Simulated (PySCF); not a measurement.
Tautomers of Oc1ccccn1. Isolated molecules, 0 K electronic values unless said otherwise. One relaxed conformer stands for each flexible species; it need not be the lowest. Strings in code marks are SMILES.

The numbers are results of PBE-D3(BJ)/def2-TZVP // PBE0-D4/def2-SVP (PySCF 2.14.0), not measurements. All candidates: neutral, multiplicity 1. Delta-SCF ions had no search for a lower state. Excitations are Tamm–Dancoff values on a coarser integration grid. The basis has no diffuse functions, so Rydberg states are missing or too high.

```
Property                                 Result
--------------------------------------  -------
S1 excitation (TDA)                     3.69 eV
HOMO–LUMO gap                           3.31 eV
vertical ionisation energy (Delta-SCF)  8.36 eV
```

Q: Say which member has these values.
A) `O=C1CC=CC=N1`
B) `O=c1cccc[nH]1`
C) `Oc1ccccn1` (H–O–C–N torsion 0°)

A: B, `O=c1cccc[nH]1`. The others give `Oc1ccccn1` (H–O–C–N torsion 0°): 4.85 eV, 4.15 eV, 8.79 eV; `O=C1CC=CC=N1`: 2.55 eV, 2.39 eV, 8.86 eV
